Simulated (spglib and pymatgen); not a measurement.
```cif
data_Mn8Ti4
_chemical_formula_sum 'Ti4 Mn8'
_space_group_name_H-M_alt 'P63/mmc'
_space_group_IT_number 194
_space_group_name_Hall '-P 6c 2c'
_cell_length_a 5.08582
_cell_length_b 5.08582
_cell_length_c 7.72505
_cell_angle_alpha 90.000
_cell_angle_beta 90.000
_cell_angle_gamma 120.000
loop_
_atom_site_label
_atom_site_type_symbol
_atom_site_symmetry_multiplicity
_atom_site_Wyckoff_symbol
_atom_site_fract_x
_atom_site_fract_y
_atom_site_fract_z
_atom_site_occupancy
Ti1 Ti 4 f 0.33333 0.66667 0.06073 1
Mn1 Mn 6 h 0.34144 0.17072 0.25000 1
Mn2 Mn 2 a 0.00000 0.00000 0.00000 1
```

What layers does a cut along (101) meet, and what is the surface unit cell?

Surface mesh 5.086 Å × 9.249 Å, angle 106.0°, area 45.23 Å². The stacking repeats (up to a lateral shift) every 3.826 Å. Layers (atoms within 0.1 Å grouped), per mesh:

```
layer  height (Å)  atoms  gap to next (Å)
-----  ----------  -----  ---------------
1            0.03  Ti Mn             0.38
2            0.41     Mn             0.38
3            0.78  Mn Ti             0.67
4            1.45     Ti             0.57
5            2.02    Mn2             0.30
6            2.32     Mn             0.30
7            2.62    Mn2             0.57
8            3.19     Ti             0.67
```

The structure is the DFT-relaxed one (GGA, GGA+U or r2SCAN) of Materials Project entry mp-1949. Analysis: spglib and pymatgen, 0.01 Å.
